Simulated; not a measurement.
Some atoms of an NVE trajectory of Li2O (antifluorite type), a model cell with F and charge-balancing vacancies on random sites, cell Li62O30F2, with the crystal as the starting point [in the run: it stayed crystalline; mean temperature 711 K (target 700 K); density 1.83 g/cm³, volume +9 % from the start crystal's]; time step 1.5 fs, velocity Verlet. Method: PBE (plane waves, PAW). On the run's last frame a denser k-mesh moved the forces by 0.003 eV/Å rms, the static pressure by -0.02 GPa and the free energy by -2 meV/atom, which is about how far such values are converged.

| atom | mass (u) | x y z (Å) | v (Å/fs) | F (eV/Å) |
|---|---|---|---|---|
| Li15 | 6.940 | 0.96742 0.59324 5.97739 | 0.003924 -0.009890 -0.005737 | 0.6510 0.1578 0.5130 |
| Li25 | 6.940 | 1.36993 8.15250 4.23895 | 0.009560 0.009671 -0.002600 | -1.2714 -1.0927 0.5999 |
| Li56 | 6.940 | 8.31534 3.01595 4.07268 | 0.007567 -0.010216 0.004364 | -1.5354 -0.6820 -1.8097 |
| O58 | 15.999 | 4.32168 1.67966 2.78359 | -0.002400 0.003978 -0.011601 | 1.0933 0.4269 -0.9828 |
| Li78 | 6.940 | 7.97465 5.35293 3.84138 | 0.008725 -0.000663 0.016262 | 0.2571 -0.1159 -0.3418 |
| Li90 | 6.940 | 8.39144 7.64139 8.50732 | 0.006567 0.011248 -0.009595 | -0.7049 -0.9771 0.6817 |

**Question.** Give their positions one step later.

**Answer.** x' = x + vΔt + FΔt²/(2m), with 1 eV/(Å·u) = 0.0096485 Å/fs².
| atom | x' y' z' (Å) |
|---|---|
| Li15 | 0.97432 0.57866 5.96959 |
| Li25 | 1.38228 8.16529 4.23599 |
| Li56 | 8.32428 2.99956 4.07640 |
| O58 | 4.31883 1.68592 2.76552 |
| Li78 | 7.98814 5.35175 3.86524 |
| Li90 | 8.40018 7.65674 8.49399 |
